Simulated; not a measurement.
A self-consistent single point of Li₂MgZrO₄ (P1, 8 atoms in the cell) with the unnamed code

Method of the run: LDA (PW92), PAW files made with PBE (plane waves; the unnamed code).

The input file:

Input for the unnamed code:
```yaml
# Li2MgZrO4
crystal:
  lattice:
    - [-2.131185, 2.131185, 4.521435]
    - [2.131185, -2.131185, 4.521435]
    - [2.131185, 2.131185, -4.521435]
  atoms:
    - { symbol: Li, position: [0.510066, 0.496330, 0.004606] }
    - { symbol: Li, position: [0.737989, 0.243475, 0.489658] }
    - { symbol: Mg, position: [0.253829, 0.741737, 0.499030] }
    - { symbol: Zr, position: [-0.000142, -0.002215, 0.006900] }
    - { symbol: O, position: [0.764153, 0.773972, -0.000310] }
    - { symbol: O, position: [0.224338, 0.223659, -0.009714] }
    - { symbol: O, position: [0.014025, 0.523852, 0.499075] }
    - { symbol: O, position: [0.495743, 0.999190, 0.510755] }
kpoints:
  mp_grid: { grid: [4, 4, 5] }
hamiltonian:
  xc: lda
  pseudopotentials: { paw: { folder: ./paw }, kind: paw }
scf:
  occupations: { method: fermi_dirac, width: 0.05 }
output:
  forces: true
  eigenvalues: true
  stress: true
```

Output (repeated stretches shortened):

```
WARN basis.ecutwfc = 420 eV, the default
WARN dft: RAYON_NUM_THREADS=1 ignored (pool sized by the plan → 1); use --threads N
Pseudopotentials: kind: paw
Pseudopotential: Li, paw, valence charge 3
Pseudopotential: Mg, paw, valence charge 10
Pseudopotential: Zr, paw, valence charge 12
Pseudopotential: O, paw, valence charge 6
Crystal: 8 atoms, lattice volume = 82.145 Å³
Basis set: ecut = 420 eV, 1583 PW (Γ)
Bands: 34, of which v1, the nominal top of the filled ones, is band 26 counted from 1 (25 counted from 0)
Symmetry: 1 space group operations
Space group: P1 (ITA 1), of the structure as read, at distance tolerance 4.3e-5 Å
k-points: 42 of 80 (time reversal used)
PAW frozen core: Mg, regenerated for the run's functional, and the local potential with it
PAW frozen core: Zr, regenerated for the run's functional, and the local potential with it
PAW frozen core: O, regenerated for the run's functional, and the local potential with it
Initial density: superposition of atomic densities (chi_scale 0.1, normalization cell, long waves kept (reshape's long-wave potential 0.00 eV rms))
Initial wavefunctions: pseudopotential atomic-orbital guess
Eigensolver: davidson
Functional: x = slater, c = lda
SCF iter   1: F=—  HF=-8616.045150 eV  |F-HF|=—  |Δ(HF+E_count)|=         —  Δρ=5.90e-2  dr2=1.83e0  ethr=3.10e-3  ⟨swp⟩=6.1  Hψ=6481  notcnv=0  defer=1
all-band conjugate gradients solve this SCF's bands
preconditioner: auto → Resta (q_TF=auto, 2.528 Å⁻¹)
SCF iter   2: F=—  HF=-8615.809795 eV  |F-HF|=—  |Δ(HF+E_count)|=   2.35e-1  Δρ=3.02e-2  dr2=5.56e-1  ethr=3.10e-3  ⟨swp⟩=2.0  Hψ=2922  notcnv=0  defer=102
SCF iter   3: F=—  HF=-8615.753802 eV  |F-HF|=—  |Δ(HF+E_count)|=   5.60e-2  Δρ=4.82e-3  dr2=1.50e-2  ethr=1.07e-3  ⟨swp⟩=2.1  Hψ=2517  notcnv=0  defer=102
SCF iter   4: F=—  HF=-8615.752900 eV  |F-HF|=—  |Δ(HF+E_count)|=   9.02e-4  Δρ=1.12e-3  dr2=1.10e-3  ethr=2.89e-5  ⟨swp⟩=2.0  Hψ=2471  notcnv=0  defer=102
SCF iter   5: F=—  HF=-8615.752937 eV  |F-HF|=—  |Δ(HF+E_count)|=   3.72e-5  Δρ=2.70e-4  dr2=5.92e-5  ethr=2.12e-6  ⟨swp⟩=2.1  Hψ=1879  notcnv=0  defer=102
SCF iter   6: F=—  HF=-8615.752927 eV  |F-HF|=—  |Δ(HF+E_count)|=   1.03e-5  Δρ=7.60e-5  dr2=5.59e-6  ethr=1.14e-7  ⟨swp⟩=2.1  Hψ=2375  notcnv=0  defer=102
SCF iter   7: F=—  HF=-8615.752925 eV  |F-HF|=—  |Δ(HF+E_count)|=   2.07e-6  Δρ=1.59e-5  dr2=3.69e-7  ethr=1.07e-8  ⟨swp⟩=2.0  Hψ=2418  notcnv=0  defer=102
SCF iter   8: F=-8615.752925 eV  HF=-8615.752925 eV  |F-HF|=8.63e-9  |Δ(HF+E_count)|=   1.31e-7  Δρ=4.13e-6  dr2=1.71e-8  ethr=1.92e-10  ⟨swp⟩=10.5  Hψ=6218  notcnv=0
SCF 1 converged in 8 iterations: F = -8615.752925 eV  dr2 = 1.71e-8
SCF converged after 8 iterations
Free energy (F): -8615.752925 eV
Harris-Foulkes:  -8615.752925 eV  (|F-HF|=8.63e-9)
Internal energy: -8615.752925 eV  (E = F + TS)
E sigma→0 (E₀):  -8615.752925 eV
Fermi energy:    8.278842 eV
--- Per-component energies (eV) ---
  E_band       = -619.402472
  E_kinetic    = 1093.671641
  E_local      = -3796.866361  (includes V_loc(G=0)·N_el)
  E_nonlocal   = 449.128850
  E_hartree    = 1295.863109
  E_xc         = -483.445017
  E_vxc        = -607.356712  (∫ρ·V_xc dr)
  E_paw        = -3787.190714  (= ΣΔE_a)
  E_vpaw       = -349.711417  (= ΣTr[D̂ρ^β])
  E_aug_tail   = 0.003457  (compensation charges beyond the density's cutoff)
  E_ewald      = -3387.826455
  E_core_change = 0.908565  (= ΣΔE_core)
  E_smearing   = -0.000000  (= −TS)
  E_closure    = 0.000000  (closes the sum)
  Σ components = -8615.752925   (vs F -8615.752925, Δ=0.00e0)
--- Forces (eV/Å), atoms counted from 1 ---
  atom   1  Li     0.06522132    -0.04596827     0.06367187
  atom   2  Li    -0.03325652     0.11604064    -0.14719256
  atom   3  Mg     0.20381278    -0.21838527    -0.00532719
  atom   4  Zr    -0.05736126    -0.05927703     0.89327438
  atom   5  O     -0.16666996     0.13968773     0.35107009
  atom   6  O      0.25496356     0.14517764    -0.23403911
  atom   7  O     -0.18601841     0.12749226    -0.44153059
  atom   8  O     -0.08069326    -0.20476971    -0.47991851
  max |Σ_I F_I| component: 8.38e-6 eV/Å
--- Stress (GPa, compression-positive) ---
      -12.149393      -0.032754       0.501186
       -0.032754     -10.502514       0.208784
        0.501186       0.208784      -8.459915
  P = ⅓ Tr σ = -10.3706 GPa (-103.706 kbar)
  The stress holds the Pulay correction. Without it, at fixed plane waves, as pw.x and ABINIT print it: P = -10.8673 GPa
--- Band table (eV; the first three rows and the last of 42) ---
  k-point 0: bands = ["-65.0453", "-40.4281", "-35.6330", "-35.1303", "-32.5131", "-32.4788", "-32.4609", "-18.7351", "-18.6803", "-18.6651", "-9.9659", "-9.5426", "-8.9685", "-7.8370", "3.4547", "3.6379", "3.6880", "4.2483", "4.2727", "4.5810", [...]
  k-point 1: bands = ["-65.0453", "-40.4265", "-35.6330", "-35.1302", "-32.5130", "-32.4793", "-32.4614", "-18.7533", "-18.7411", "-18.7242", "-9.6352", "-9.2973", "-8.8768", "-7.9371", "2.9149", "3.2798", "3.5293", "4.0467", "4.3254", "4.6738", [...]
  k-point 2: bands = ["-65.0453", "-40.4239", "-35.6327", "-35.1299", "-32.5130", "-32.4801", "-32.4621", "-18.8652", "-18.8408", "-18.7290", "-9.0175", "-8.8740", "-8.7649", "-8.0852", "2.2741", "2.7269", "2.8436", "2.9738", "3.6324", "4.2712", [...]
  k-point 41: bands = ["-65.0453", "-40.4276", "-35.6330", "-35.1305", "-32.5127", "-32.4790", "-32.4611", "-18.7492", "-18.7010", "-18.6841", "-9.7144", "-9.5086", "-8.6394", "-8.3186", "3.3920", "3.4682", "3.8213", "4.1090", "4.5667", "5.0380", [...]
```

The run converged in 8 iterations.

The starting cell comes from a database of computed structures (which also holds hypothetical and non-ambient phases and stackings), without a prior relaxation at this level. Its atoms were displaced at random from the sites of space group no. 119. With a pressure of about -10 GPa the cell is away from its equilibrium volume at this level. The unnamed code's pressure includes its estimate of the finite-basis (Pulay) stress.
